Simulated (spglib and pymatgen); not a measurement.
NdMn2O5: a form to analyse

This cell was written in a non-standard basis with a shifted origin.

```xyz
32
Lattice="0.9892 9.4862 6.3028 -9.6236 3.9911 -7.4085 -5.0325 5.2579 1.7881" Properties=species:S:1:pos:R:3 pbc="T T T"
Mn    -4.4131     5.0794    -1.1346
Mn   -10.2660    13.8445     0.9242
Mn    -3.9185     9.8224     2.0168
Mn    -7.9308     8.2675    -1.8899
Mn    -9.2458     7.0317    -4.7706
Mn    -8.7512    11.7748    -1.6192
Mn    -6.5347    12.0687     0.9411
Mn    -6.6296     4.7854    -3.6950
Nd    -1.6034     9.7025     4.4474
Nd    -1.9372     3.1606     0.2073
Nd    -3.5200     6.4450     1.8012
Nd    -5.0532    11.6760     4.6415
O     -7.7196    10.6714     1.4386
O     -3.1826    11.1910     3.1537
O     -8.4453     5.7719    -3.6258
O     -9.4926    12.1261     0.0735
O    -12.0387    17.4061     0.8919
O     -4.6733     8.4146     0.9419
O     -8.7041     9.9860    -1.0393
O     -5.2619     5.3617     0.5836
O     -6.8996     7.7699    -0.3380
O     -6.1581     4.7060    -1.8577
O    -11.2972    14.3421    -0.6277
O    -11.7918     9.5990    -3.7791
O    -10.4771    11.4407    -2.4043
O     -8.4909     8.4396    -3.6958
O     -9.7515    16.3401     2.6600
O     -6.4050    12.5130     2.8134
O     -5.3879     9.6690     3.2697
O     -3.1853     8.4519     3.1729
O     -3.3112    12.7593     5.8590
O     -9.9817     5.6631    -5.9075
```

Task: What is the symmetry of this crystal? Give space group, standard cell and sites.

Result: Orthorhombic, point group mmm, Pearson symbol oP32; the primitive cell holds 32 atoms. Sites, in one of the equivalent choices of origin:

Space group Pbam (No. 55); a = 7.4946 Å, b = 8.6326 Å, c = 5.7216 Å, α = β = γ = 90.00°

```json
[
 {"atom": "Nd", "site": "4g", "symmetry": "..m", "x": "0.1413", "y": "0.1725", "z": "0.0000"},
 {"atom": "Mn", "site": "4h", "symmetry": "..m", "x": "0.4104", "y": "0.3509", "z": "0.5000"},
 {"atom": "Mn", "site": "4f", "symmetry": "..2", "x": "0.0000", "y": "0.5000", "z": "0.2573"},
 {"atom": "O", "site": "8i", "symmetry": "1", "x": "0.4016", "y": "0.2060", "z": "0.2507"},
 {"atom": "O", "site": "4h", "symmetry": "..m", "x": "0.1532", "y": "0.4374", "z": "0.5000"},
 {"atom": "O", "site": "4e", "symmetry": "..2", "x": "0.0000", "y": "0.0000", "z": "0.2781"},
 {"atom": "O", "site": "4g", "symmetry": "..m", "x": "0.1572", "y": "0.4485", "z": "0.0000"}
]
```

The structure is the DFT-relaxed one (GGA, GGA+U or r2SCAN) of Materials Project entry mp-19393. (spglib and pymatgen; tolerance 0.01 Å.)
